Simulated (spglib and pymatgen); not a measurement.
Simulated powder pattern, Cu Kα1, λ = 1.54056 Å (kinematic, ideal powder, no thermal factors, no anomalous dispersion; the 14 strongest lines at most, above 1 %, up to 2θ = 90°):

```json
[
 {"2θ (°)": "24.46", "I/Imax (%)": "7.6"},
 {"2θ (°)": "31.64", "I/Imax (%)": "19"},
 {"2θ (°)": "34.01", "I/Imax (%)": "47"},
 {"2θ (°)": "37.05", "I/Imax (%)": "28"},
 {"2θ (°)": "40.39", "I/Imax (%)": "100"},
 {"2θ (°)": "45.35", "I/Imax (%)": "48"},
 {"2θ (°)": "49.50", "I/Imax (%)": "7.2"},
 {"2θ (°)": "59.94", "I/Imax (%)": "29"},
 {"2θ (°)": "66.07", "I/Imax (%)": "16"},
 {"2θ (°)": "69.89", "I/Imax (%)": "7.1"},
 {"2θ (°)": "73.11", "I/Imax (%)": "22"},
 {"2θ (°)": "76.43", "I/Imax (%)": "9.5"},
 {"2θ (°)": "78.25", "I/Imax (%)": "14"},
 {"2θ (°)": "80.37", "I/Imax (%)": "28"}
]
```

Problem. Pick the candidate that matches the pattern.
(A) SmSi3Pt, I4mm (No. 107), a = b = 4.3203 Å, c = 9.5951 Å, α = β = γ = 90.00°
(B) SiSbPt5, P4/mmm (No. 123), a = b = 3.9964 Å, c = 7.2731 Å, α = β = γ = 90.00°
(C) Si4MoPt3, Pnma (No. 62), a = 5.5358 Å, b = 3.4952 Å, c = 24.4742 Å, α = β = γ = 90.00°
(D) Mg5(Si8Pt5)2, F-43m (No. 216), a = b = c = 12.6040 Å, α = β = γ = 90.00°

Solution. B, SiSbPt5, P4/mmm (No. 123), a = b = 3.9964 Å, c = 7.2731 Å, α = β = γ = 90.00°

Other candidates: Mg5(Si8Pt5)2, DFT-relaxed, Materials Project mp-30324; SmSi3Pt, DFT-relaxed, Materials Project mp-1207214; Si4MoPt3, DFT-relaxed, Materials Project mp-978785.

Coordinates from mp-1025366 of the Materials Project (computed, not measured). Worked out with spglib and pymatgen to 0.01 Å.
